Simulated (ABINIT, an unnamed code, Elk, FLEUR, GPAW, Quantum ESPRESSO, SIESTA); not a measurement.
**AlP (F-43m, 2 atoms in the cell) computed with different codes at matched settings**

Self-consistent single point.

```
AlP
1.0
    0.00000     2.69243     2.69243
    2.69243     0.00000     2.69243
    2.69243     2.69243     0.00000
Al P
1 1
Cartesian
  0.00000   0.00000   0.00000
  4.03864   4.03864   4.03864
```

Shared settings, as the unnamed code writes them: kpoints.mp_grid.grid = 3 3 3; scf.occupations.method = fermi_dirac; scf.occupations.width = 0.05 eV. Potentials and cutoffs stand in the table.

| code | model | pressure (GPa) | gap on the mesh (eV) | cutoff |
|---|---|---|---|---|
| SIESTA | GGA PBE, numerical atomic orbitals DZP, PseudoDojo PBE standard norm-conserving potentials (rewritten from UPF to PSML) | 9.09 | 2.063 | grid 400 Ry |
| Elk | PBE, all-electron FP-LAPW, Elk's shipped species files, APW+lo basis with extra local orbitals | – | 2.065 | rgkmax 8 |
| FLEUR | PBE, all-electron FLAPW (FLEUR), scalar-relativistic valence | – | 2.117 | Kmax 3.9 1/bohr |
| unnamed code | PBE, default PAW files | 8.03 | 2.116 | 420 eV |
| ABINIT | PBE, norm-conserving pseudopotentials (PseudoDojo nc-sr-05 PBE standard) | 7.97 | 2.111 | 599 eV |
| Quantum ESPRESSO | PBE, PseudoDojo standard norm-conserving (PBE) pseudopotentials | 7.97 | 2.111 | 45 Ry |
| GPAW | PBE, GPAW PAW datasets PBE (gpaw-data 1.0.1) | 8.32 | 2.111 | 600 eV |

A dash marks a value that a program does not give, or that is left out as unsure.

Gaps are read on the mesh. Another mesh or the band path gives a smaller gap, so these values are not converged in the mesh.

The spread over the programs that give each value: pressure within 1.12 GPa; gap on the mesh within 0.054 eV.

SIESTA uses small atom-centred bases, whose incompleteness enters pressures, forces and empty levels differently from a plane-wave cutoff. Elk and FLEUR treat all electrons, but the usual bases taken here (sphere radii, linearisation, local orbitals, empty states) were not tested for convergence, so the values are no reference for the others. The unnamed code's pressure is given at a fixed set of plane waves, as the other plane-wave codes print theirs; with its correction for the finite basis it is 8.07 GPa. In the pressure, SIESTA (by 1.08) lies more than 1 GPa from the median of the plane-wave programs.

On the base mesh (9 9 9) the same programs gave: the unnamed code pressure 6.40 GPa, gap on the mesh 1.580 eV; Quantum ESPRESSO pressure 6.34 GPa, gap on the mesh 1.575 eV; ABINIT pressure 6.34 GPa, gap on the mesh 1.575 eV; GPAW pressure 6.68 GPa, gap on the mesh 1.575 eV; Elk gap on the mesh 1.541 eV; FLEUR gap on the mesh 1.583 eV; SIESTA pressure 7.15 GPa, gap on the mesh 1.511 eV.

The values differ from the base mesh's, so the mesh still matters here: the table compares the programs at equal settings.

The starting cell comes from a database of computed structures (which also holds hypothetical and non-ambient phases and stackings), without a prior relaxation at this level. Its lattice was rescaled by a random factor within 2.5 % of one.

Keys are those of the unnamed code.
